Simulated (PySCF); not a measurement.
Gas-phase reaction: 3 C₂H₂ (acetylene) + 3 C₂H₆ = 4 C₃H₆ (propylene)

Method: PySCF energies plus ideal-gas RRHO corrections (1 bar). Table values come from the NASA 1993 polynomials. † marks an energy on the PBE0/def2-TZVP geometry and frequencies; other levels use their own. CCSD(T) freezes the core. 6-31G* has spherical d functions here. All species are closed-shell singlets. B3LYP is the form with VWN-RPA correlation. CCSD(T) isn't extrapolated to the basis-set limit; its ΔH°(298 K) is -371.6 kJ in def2-SVP and -353.9 kJ in def2-TZVPP. The harmonic model lacks anharmonicity and excited electronic states, which grow with temperature; levels with a mode under 35 cm⁻¹ are left out. Internal rotation in C₂H₆, C₃H₆ (propylene) is treated as a harmonic vibration of one conformer, which makes the entropy rough.

ΔH° and ΔS° at 298 K: table -354 kJ, -224 J/K; B3LYP/6-31G* -400 kJ, -230 J/K; B3LYP/def2-TZVP† -357 kJ, -226 J/K; CCSD(T)/def2-TZVPP† -354 kJ, -226 J/K; HF/6-31G* -359 kJ, -222 J/K; HF/def2-TZVP† -336 kJ, -226 J/K.

With the heat capacities included, give log10 K at 500, 800, 1600, 2000, 2500 K for each.


| T (K) | table | B3LYP/6-31G* | B3LYP/def2-TZVP† | CCSD(T)/def2-TZVPP† | HF/6-31G* | HF/def2-TZVP† |
|---|---|---|---|---|---|---|
| 500 | 25.1 | 29.7 | 25.4 | 25.0 | 25.7 | 23.1 |
| 800 | 11.0 | 13.7 | 11.2 | 11.0 | 11.5 | 9.8 |
| 1600 | -0.7 | 0.6 | -0.5 | -0.6 | -0.3 | -1.2 |
| 2000 | -3.0 | -1.9 | -2.7 | -2.8 | -2.5 | -3.3 |
| 2500 | -4.8 | -3.9 | -4.5 | -4.6 | -4.3 | -5.0 |
Ten kJ in ΔG° is worth 1.04 decades in K at 500 K and 0.21 at 2500 K. Holding ΔH° and ΔS° at their 298 K values would give -4.3 (table), -3.6 (B3LYP/6-31G*), -4.3 (B3LYP/def2-TZVP†) at 2500 K.
